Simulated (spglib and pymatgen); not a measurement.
# BaHo$_{2}$O$_{4}$: one structure

```cif
data_Ba4Ho8O16
_chemical_formula_sum 'Ba4 Ho8 O16'
_space_group_name_H-M_alt 'Pnma'
_space_group_IT_number 62
_space_group_name_Hall '-P 2ac 2n'
_cell_length_a 10.40093
_cell_length_b 3.43864
_cell_length_c 12.06641
_cell_angle_alpha 90.000
_cell_angle_beta 90.000
_cell_angle_gamma 90.000
loop_
_atom_site_label
_atom_site_type_symbol
_atom_site_symmetry_multiplicity
_atom_site_Wyckoff_symbol
_atom_site_fract_x
_atom_site_fract_y
_atom_site_fract_z
_atom_site_occupancy
Ba1 Ba 4 c 0.24679 0.75000 0.35053 1
Ho1 Ho 4 c 0.42233 0.25000 0.10879 1
Ho2 Ho 4 c 0.07345 0.75000 0.11067 1
O1 O 4 c 0.43058 0.25000 0.42614 1
O2 O 4 c 0.01895 0.25000 0.71731 1
O3 O 4 c 0.11434 0.25000 0.48246 1
O4 O 4 c 0.20954 0.25000 0.15713 1
```

Problem. Compute the powder pattern for Mo Kα radiation (λ = 0.71073 Å).

Solution. Simulated powder pattern, Mo Kα, λ = 0.71073 Å (kinematic, ideal powder, no thermal factors, no anomalous dispersion; the 30 strongest lines at most, above 1 %, up to 2θ = 45°):

```json
[
 {"2θ (°)": "12.34", "d (Å)": "3.307", "I/Imax (%)": "7.4", "hkl": "(011)"},
 {"2θ (°)": "12.95", "d (Å)": "3.152", "I/Imax (%)": "6.7", "hkl": "(111)"},
 {"2θ (°)": "13.53", "d (Å)": "3.017", "I/Imax (%)": "46", "hkl": "(004)"},
 {"2θ (°)": "13.58", "d (Å)": "3.006", "I/Imax (%)": "100", "hkl": "(302)"},
 {"2θ (°)": "14.22", "d (Å)": "2.871", "I/Imax (%)": "71", "hkl": "(112)"},
 {"2θ (°)": "14.23", "d (Å)": "2.868", "I/Imax (%)": "33", "hkl": "(210)"},
 {"2θ (°)": "16.12", "d (Å)": "2.535", "I/Imax (%)": "17", "hkl": "(113)"},
 {"2θ (°)": "17.08", "d (Å)": "2.393", "I/Imax (%)": "7.8", "hkl": "(311)"},
 {"2θ (°)": "18.46", "d (Å)": "2.216", "I/Imax (%)": "7.2", "hkl": "(114)"},
 {"2θ (°)": "19.61", "d (Å)": "2.087", "I/Imax (%)": "7.2", "hkl": "(313)"},
 {"2θ (°)": "19.69", "d (Å)": "2.079", "I/Imax (%)": "32", "hkl": "(214)"},
 {"2θ (°)": "19.73", "d (Å)": "2.074", "I/Imax (%)": "22", "hkl": "(410)"},
 {"2θ (°)": "20.02", "d (Å)": "2.044", "I/Imax (%)": "6.5", "hkl": "(411)"},
 {"2θ (°)": "21.84", "d (Å)": "1.876", "I/Imax (%)": "8.9", "hkl": "(206)"},
 {"2θ (°)": "23.57", "d (Å)": "1.740", "I/Imax (%)": "17", "hkl": "(306)"},
 {"2θ (°)": "23.66", "d (Å)": "1.733", "I/Imax (%)": "14", "hkl": "(600)"},
 {"2θ (°)": "23.86", "d (Å)": "1.719", "I/Imax (%)": "17", "hkl": "(020)"},
 {"2θ (°)": "23.96", "d (Å)": "1.712", "I/Imax (%)": "19", "hkl": "(116)+(504)"},
 {"2θ (°)": "24.00", "d (Å)": "1.709", "I/Imax (%)": "23", "hkl": "(414)"},
 {"2θ (°)": "24.03", "d (Å)": "1.707", "I/Imax (%)": "17", "hkl": "(512)"},
 {"2θ (°)": "24.93", "d (Å)": "1.647", "I/Imax (%)": "6.4", "hkl": "(216)"},
 {"2θ (°)": "27.35", "d (Å)": "1.503", "I/Imax (%)": "14", "hkl": "(604)"},
 {"2θ (°)": "27.53", "d (Å)": "1.494", "I/Imax (%)": "14", "hkl": "(024)"},
 {"2θ (°)": "27.55", "d (Å)": "1.492", "I/Imax (%)": "35", "hkl": "(322)+(108)"},
 {"2θ (°)": "30.99", "d (Å)": "1.330", "I/Imax (%)": "9.4", "hkl": "(712)"},
 {"2θ (°)": "33.79", "d (Å)": "1.223", "I/Imax (%)": "11", "hkl": "(326)"},
 {"2θ (°)": "33.85", "d (Å)": "1.221", "I/Imax (%)": "9.1", "hkl": "(620)"},
 {"2θ (°)": "36.61", "d (Å)": "1.132", "I/Imax (%)": "11", "hkl": "(624)"},
 {"2θ (°)": "37.02", "d (Å)": "1.119", "I/Imax (%)": "7.3", "hkl": "(132)+(230)"},
 {"2θ (°)": "44.07", "d (Å)": "0.947", "I/Imax (%)": "6.3", "hkl": "(922)"}
]
```

Coordinates from mp-17363 of the Materials Project (computed, not measured). Analysis: spglib and pymatgen, 0.01 Å.
